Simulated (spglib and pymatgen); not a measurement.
# Ba(YbSe2)2: one structure

```cif
data_Ba4Se16Yb8
_chemical_formula_sum 'Ba4 Yb8 Se16'
_space_group_name_H-M_alt 'Pnma'
_space_group_IT_number 62
_space_group_name_Hall '-P 2ac 2n'
_cell_length_a 10.71305
_cell_length_b 4.61648
_cell_length_c 16.88086
_cell_angle_alpha 90.000
_cell_angle_beta 90.000
_cell_angle_gamma 90.000
loop_
_atom_site_label
_atom_site_type_symbol
_atom_site_symmetry_multiplicity
_atom_site_Wyckoff_symbol
_atom_site_fract_x
_atom_site_fract_y
_atom_site_fract_z
_atom_site_occupancy
Ba1 Ba 4 c 0.27196 0.25000 0.17999 1
Yb1 Yb 4 c 0.38334 0.25000 0.42988 1
Yb2 Yb 4 c 0.09029 0.75000 0.41809 1
Se1 Se 4 c 0.15766 0.25000 0.83630 1
Se2 Se 4 c 0.17276 0.25000 0.53655 1
Se3 Se 4 c 0.06930 0.25000 0.32014 1
Se4 Se 4 c 0.06175 0.75000 0.10389 1
```

Task: List the strongest reflections for Cu Kα radiation (λ = 1.54184 Å).

Result: Simulated powder pattern, Cu Kα, λ = 1.54184 Å (kinematic, ideal powder, no thermal factors, no anomalous dispersion; the 30 strongest lines at most, above 1 %, up to 2θ = 90°):

| 2θ (°) | d (Å) | I/Imax (%) | hkl |
|---|---|---|---|
| 10.48 | 8.440 | 26 | (002) |
| 13.35 | 6.630 | 19 | (102) |
| 21.05 | 4.220 | 20 | (004) |
| 22.65 | 3.927 | 19 | (104) |
| 24.95 | 3.569 | 20 | (013) |
| 25.47 | 3.497 | 26 | (210) |
| 26.32 | 3.386 | 52 | (113) |
| 27.11 | 3.289 | 57 | (302) |
| 27.61 | 3.231 | 34 | (212) |
| 29.87 | 2.991 | 100 | (114) |
| 33.27 | 2.693 | 12 | (214) |
| 33.46 | 2.678 | 12 | (400)+(312) |
| 33.89 | 2.645 | 23 | (401) |
| 35.15 | 2.553 | 12 | (402) |
| 35.56 | 2.524 | 15 | (313) |
| 36.06 | 2.491 | 12 | (206) |
| 38.35 | 2.347 | 32 | (314) |
| 39.02 | 2.308 | 56 | (020) |
| 40.37 | 2.234 | 19 | (412) |
| 41.18 | 2.192 | 63 | (216) |
| 42.86 | 2.110 | 15 | (008) |
| 48.04 | 1.894 | 13 | (512) |
| 48.16 | 1.889 | 24 | (322) |
| 51.07 | 1.788 | 13 | (416) |
| 52.63 | 1.739 | 13 | (421) |
| 59.34 | 1.557 | 11 | (028) |
| 60.68 | 1.526 | 12 | (3 0 10) |
| 68.47 | 1.370 | 12 | (617) |
| 72.15 | 1.309 | 12 | (236) |
| 74.54 | 1.273 | 13 | (3 2 10) |

The structure is the DFT-relaxed one (GGA, GGA+U or r2SCAN) of Materials Project entry mp-1193192. Analysis: spglib and pymatgen, 0.01 Å.
